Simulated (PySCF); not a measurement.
Gas-phase reaction: SeF₆ + 2 SF₂ ⇌ SeF₄ + 2 SF₃

Method: PySCF energies (xtb for GFN2) plus ideal-gas RRHO corrections (1 bar). S°(298 K) at PBE0/def2-TZVP differs from the NASA 1993 table for SF₃ (+10 J/mol/K); whether the harmonic model or the table's entry is off was not settled. † marks an energy on the PBE0/def2-TZVP geometry and frequencies; other levels use their own. 6-31G* has spherical d functions here. Open shells (unrestricted): SF₃ (multiplicity 2); the rest are closed-shell singlets. GFN2 has no spin-polarisation term. B3LYP is the form with VWN-RPA correlation. Se: all electrons, no relativistic terms. The harmonic model lacks anharmonicity and excited electronic states, which grow with temperature; levels with a mode under 35 cm⁻¹ are left out. Warning, point group unlike the PBE0 one: SF₃, SeF₄ (GFN2-xTB).

ΔH° and ΔS° at 298 K: B3LYP/6-31G* 30 kJ, 71 J/K; B3LYP/def2-TZVP† -13 kJ, 77 J/K; BLYP/def2-TZVP† -75 kJ, 77 J/K; GFN2-xTB -166 kJ, 49 J/K; M06-2X/def2-TZVP† 103 kJ, 77 J/K.

Task: With the heat capacities included, give log10 K (1 bar) at 500, 800, 1600, 1800, 2500 K from B3LYP/6-31G*, B3LYP/def2-TZVP†, BLYP/def2-TZVP†, GFN2-xTB, M06-2X/def2-TZVP†.

Result: 
```json
[
 {"T (K)": "500", "B3LYP/6-31G*": "0.6", "B3LYP/def2-TZVP†": "5.4", "BLYP/def2-TZVP†": "11.9", "GFN2-xTB": "19.9", "M06-2X/def2-TZVP†": "-6.7"},
 {"T (K)": "800", "B3LYP/6-31G*": "1.8", "B3LYP/def2-TZVP†": "5.0", "BLYP/def2-TZVP†": "9.0", "GFN2-xTB": "13.4", "M06-2X/def2-TZVP†": "-2.6"},
 {"T (K)": "1600", "B3LYP/6-31G*": "2.9", "B3LYP/def2-TZVP†": "4.7", "BLYP/def2-TZVP†": "6.7", "GFN2-xTB": "7.9", "M06-2X/def2-TZVP†": "0.9"},
 {"T (K)": "1800", "B3LYP/6-31G*": "3.0", "B3LYP/def2-TZVP†": "4.6", "BLYP/def2-TZVP†": "6.4", "GFN2-xTB": "7.3", "M06-2X/def2-TZVP†": "1.3"},
 {"T (K)": "2500", "B3LYP/6-31G*": "3.3", "B3LYP/def2-TZVP†": "4.5", "BLYP/def2-TZVP†": "5.8", "GFN2-xTB": "6.0", "M06-2X/def2-TZVP†": "2.1"}
]
```
